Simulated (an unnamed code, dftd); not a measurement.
Reaction: COS (SMILES O=C=S) + H+ → CHOS+ (SMILES [OH+]=C=S) (another site lies 4 kcal/mol lower at wB97M-V/def2-TZVPD, the unnamed code)
Each species at its own B3LYP-D3(BJ)/def2-TZVP minimum (unnamed code), one conformer.

Wanted: proton affinity (electronic), positive where energy is released, in kcal/mol. Open shells are spin-unrestricted; no spin-orbit coupling. Cores are frozen in correlated methods. Rows without X2C or -DK are non-relativistic. CBS(X,Y): correlation extrapolated as X^-3, Hartree-Fock from the larger set (Q,5: extrapolated as (X+1)exp(-9√X)). A bracket is a step between two methods taken in the basis named. Functionals run without relativity, which enters their misses. Double hybrids freeze cores in their MP2 part. 'core' is core correlation in cc-pwCVTZ (1s frozen past Ne), 'X2C' scalar relativity in cc-pVTZ-DK, both at CCSD(T).

Compared with CCSD(T)/CBS(cc-pV(Q+d)Z,cc-pV(5+d)Z) + [CCSDT(Q) - CCSD(T)]/cc-pV(T+d)Z + core + X2C (unnamed code): 149.9 kcal/mol.

Q: Rank these levels by how close they come to it, closest first: r2SCAN-D4/def2-TZVPD (unnamed code + dftd4); MP2/CBS(cc-pV(T+d)Z,cc-pV(Q+d)Z) (unnamed code); MP2/CBS(cc-pV(Q+d)Z,cc-pV(5+d)Z) (unnamed code); PBE-D4/def2-TZVPD (unnamed code + dftd4); B2GP-PLYP-D3(BJ)/def2-TZVPD (unnamed code + dftd3).

A: PBE-D4/def2-TZVPD (148.9 kcal/mol, difference -1.0), r2SCAN-D4/def2-TZVPD (148.6 kcal/mol, difference -1.3), B2GP-PLYP-D3(BJ)/def2-TZVPD (148.3 kcal/mol, difference -1.6), MP2/CBS(cc-pV(T+d)Z,cc-pV(Q+d)Z) (148.0 kcal/mol, difference -1.9), MP2/CBS(cc-pV(Q+d)Z,cc-pV(5+d)Z) (147.8 kcal/mol, difference -2.1)
